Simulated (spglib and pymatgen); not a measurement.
Space group P4/nnc, origin choice 1 (No. 126); a = 9.132 Å, b = 9.132 Å, c = 11.667 Å, α = 90.00°, β = 90.00°, γ = 90.00°

```csv
atom,site,symmetry,x,y,z
K,2a,422,0.0000,0.0000,0.0000
K,4e,4..,0.0000,0.0000,0.3350
Cd,16k,1,0.1391,0.3446,0.1876
Cd,16k,1,0.3562,0.1502,0.0624
```

Q: List all atoms of the conventional cell.

A: 38 atoms, in fractional coordinates:

```json
[
 {"atom": "K", "x": "0.0000", "y": "0.0000", "z": "0.0000"},
 {"atom": "K", "x": "0.5000", "y": "0.5000", "z": "0.5000"},
 {"atom": "K", "x": "0.0000", "y": "0.0000", "z": "0.3350"},
 {"atom": "K", "x": "0.0000", "y": "0.0000", "z": "0.6650"},
 {"atom": "K", "x": "0.5000", "y": "0.5000", "z": "0.1650"},
 {"atom": "K", "x": "0.5000", "y": "0.5000", "z": "0.8350"},
 {"atom": "Cd", "x": "0.1391", "y": "0.3446", "z": "0.1876"},
 {"atom": "Cd", "x": "0.1391", "y": "0.6554", "z": "0.8124"},
 {"atom": "Cd", "x": "0.1554", "y": "0.3609", "z": "0.6876"},
 {"atom": "Cd", "x": "0.1554", "y": "0.6391", "z": "0.3124"},
 {"atom": "Cd", "x": "0.3446", "y": "0.1391", "z": "0.8124"},
 {"atom": "Cd", "x": "0.3446", "y": "0.8609", "z": "0.1876"},
 {"atom": "Cd", "x": "0.3609", "y": "0.1554", "z": "0.3124"},
 {"atom": "Cd", "x": "0.3609", "y": "0.8446", "z": "0.6876"},
 {"atom": "Cd", "x": "0.6391", "y": "0.1554", "z": "0.6876"},
 {"atom": "Cd", "x": "0.6391", "y": "0.8446", "z": "0.3124"},
 {"atom": "Cd", "x": "0.6554", "y": "0.1391", "z": "0.1876"},
 {"atom": "Cd", "x": "0.6554", "y": "0.8609", "z": "0.8124"},
 {"atom": "Cd", "x": "0.8446", "y": "0.3609", "z": "0.3124"},
 {"atom": "Cd", "x": "0.8446", "y": "0.6391", "z": "0.6876"},
 {"atom": "Cd", "x": "0.8609", "y": "0.3446", "z": "0.8124"},
 {"atom": "Cd", "x": "0.8609", "y": "0.6554", "z": "0.1876"},
 {"atom": "Cd", "x": "0.1438", "y": "0.3498", "z": "0.4376"},
 {"atom": "Cd", "x": "0.1438", "y": "0.6502", "z": "0.5624"},
 {"atom": "Cd", "x": "0.1502", "y": "0.3562", "z": "0.9376"},
 {"atom": "Cd", "x": "0.1502", "y": "0.6438", "z": "0.0624"},
 {"atom": "Cd", "x": "0.3498", "y": "0.1438", "z": "0.5624"},
 {"atom": "Cd", "x": "0.3498", "y": "0.8562", "z": "0.4376"},
 {"atom": "Cd", "x": "0.3562", "y": "0.1502", "z": "0.0624"},
 {"atom": "Cd", "x": "0.3562", "y": "0.8498", "z": "0.9376"},
 {"atom": "Cd", "x": "0.6438", "y": "0.1502", "z": "0.9376"},
 {"atom": "Cd", "x": "0.6438", "y": "0.8498", "z": "0.0624"},
 {"atom": "Cd", "x": "0.6502", "y": "0.1438", "z": "0.4376"},
 {"atom": "Cd", "x": "0.6502", "y": "0.8562", "z": "0.5624"},
 {"atom": "Cd", "x": "0.8498", "y": "0.3562", "z": "0.0624"},
 {"atom": "Cd", "x": "0.8498", "y": "0.6438", "z": "0.9376"},
 {"atom": "Cd", "x": "0.8562", "y": "0.3498", "z": "0.5624"},
 {"atom": "Cd", "x": "0.8562", "y": "0.6502", "z": "0.4376"}
]
```

Coordinates from mp-1202778 of the Materials Project (computed, not measured). Analysis: spglib and pymatgen, 0.01 Å.
